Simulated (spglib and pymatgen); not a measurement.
K$_{2}$Zn$_{3}$SiAs$_{4}$ in C222

```cif
data_As8K4Si2Zn6
_chemical_formula_sum 'K4 Zn6 Si2 As8'
_space_group_name_H-M_alt 'C222'
_space_group_IT_number 21
_space_group_name_Hall 'C 2 2'
_cell_length_a 5.78275
_cell_length_b 14.51498
_cell_length_c 5.77648
_cell_angle_alpha 90.000
_cell_angle_beta 90.000
_cell_angle_gamma 90.000
loop_
_space_group_symop_operation_xyz
  'x, y, z'
  '-x, -y, z'
  'x, -y, -z'
  '-x, y, -z'
  'x+1/2, y+1/2, z'
  '-x+1/2, -y+1/2, z'
  'x+1/2, -y+1/2, -z'
  '-x+1/2, y+1/2, -z'
loop_
_atom_site_label
_atom_site_type_symbol
_atom_site_symmetry_multiplicity
_atom_site_Wyckoff_symbol
_atom_site_fract_x
_atom_site_fract_y
_atom_site_fract_z
_atom_site_occupancy
K1 K 4 k 0.25000 0.25000 0.75147 1
Zn1 Zn 2 c 0.00000 0.50000 0.50000 1
Zn2 Zn 2 b 0.00000 0.50000 0.00000 1
Zn3 Zn 2 d 0.50000 0.50000 0.50000 1
Si1 Si 2 a 0.00000 0.00000 0.00000 1
As1 As 8 l 0.23282 0.10565 0.23310 1
```

Q: Do the factor-group analysis of the Γ-point phonons.

A: Point group 222, 10 atoms in the primitive cell, 30 modes. Γ = 4A + 8B1 + 9B2 + 9B3. Acoustic: B1 + B2 + B3. IR active: 7B1 + 8B2 + 8B3. Raman active: 4A + 7B1 + 8B2 + 8B3. Silent: none. (Labels as in phonopy's character tables, standard setting.)

Q: State what symmetry allows for the dielectric, piezoelectric and elastic tensors.

A: 
| Quantity | Value |
|---|---|
| Point group | 222 |
| Centre of inversion | no |
| Chiral (Sohncke) group | yes |
| Spontaneous polarisation | forbidden |
| Dielectric tensor | 3 independent; non-zero ε11, ε22, ε33 |
| Piezoelectric tensor | 3 independent; non-zero d14, d25, d36 |
| Elastic tensor | 9 independent; non-zero C11, C12, C13, C22, C23, C33, C44, C55, C66 |

(Cartesian frame: a along x, b in the xy plane; Voigt indices.)

The structure is the DFT-relaxed one (GGA, GGA+U or r2SCAN) of Materials Project entry mp-1223862. Analysis: spglib and pymatgen, 0.01 Å.
